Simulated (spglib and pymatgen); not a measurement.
Simulated powder pattern, Fe Kα, λ = 1.93735 Å (kinematic, ideal powder, no thermal factors, no anomalous dispersion; the 14 strongest lines at most, above 1 %, up to 2θ = 90°):

```tsv
2θ (°)	I/Imax (%)
23.17	81
26.82	100
38.29	30
45.23	24
47.36	3.8
49.42	2.1
55.26	20
60.71	7.7
62.46	35
69.22	18
74.09	13
81.97	9.3
86.61	14
88.16	15
```

Q: Which structure gives this pattern?
A) SbO2F, C2/c (No. 15), a = 9.0928 Å, b = 4.8969 Å, c = 5.2565 Å, α = γ = 90.00°, β = 120.97°
B) NaYF4, P4/mmm (No. 123), a = b = 3.7810 Å, c = 5.4266 Å, α = β = γ = 90.00°
C) NaSbF6, Pa-3 (No. 205), a = b = c = 8.3551 Å, α = β = γ = 90.00°
D) Rb2SbF5, Pnma (No. 62), a = 8.5560 Å, b = 6.3921 Å, c = 12.5369 Å, α = β = γ = 90.00°

A: C, NaSbF6, Pa-3 (No. 205), a = b = c = 8.3551 Å, α = β = γ = 90.00°

Other candidates: SbO2F, DFT-relaxed, Materials Project mp-752753; Rb2SbF5, DFT-relaxed, Materials Project mp-1209567; NaYF4, DFT-relaxed, Materials Project mp-1220682.

Coordinates from mp-1200829 of the Materials Project (computed, not measured). By spglib and pymatgen, symprec 0.01 Å.
